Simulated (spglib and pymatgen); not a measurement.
```cif
data_As32Na64Ti8
_chemical_formula_sum 'Na64 Ti8 As32'
_space_group_name_H-M_alt 'Fd-3m :1'
_space_group_IT_number 227
_space_group_name_Hall 'F 4d 2 3 -1d'
_cell_length_a 13.71837
_cell_length_b 13.71837
_cell_length_c 13.71837
_cell_angle_alpha 90.000
_cell_angle_beta 90.000
_cell_angle_gamma 90.000
loop_
_atom_site_label
_atom_site_type_symbol
_atom_site_symmetry_multiplicity
_atom_site_Wyckoff_symbol
_atom_site_fract_x
_atom_site_fract_y
_atom_site_fract_z
_atom_site_occupancy
Na1 Na 16 c 0.12500 0.12500 0.12500 1
Na2 Na 48 f 0.00000 0.00000 0.27922 1
Ti1 Ti 8 a 0.00000 0.00000 0.00000 1
As1 As 32 e 0.35515 0.35515 0.35515 1
```

Do the factor-group analysis of the Γ-point phonons.

Point group m-3m, 26 atoms in the primitive cell, 78 modes. Γ = 2A1g + 2Eg + 3T1g + 6T2g + 3A2u + 3Eu + 8T1u + 4T2u. Acoustic: T1u. IR active: 7T1u. Raman active: 2A1g + 2Eg + 6T2g. Silent: 3T1g + 3A2u + 3Eu + 4T2u. (Labels as in phonopy's character tables, standard setting.)

The structure is the DFT-relaxed one (GGA, GGA+U or r2SCAN) of Materials Project entry mp-9071. Analysis: spglib and pymatgen, 0.01 Å.
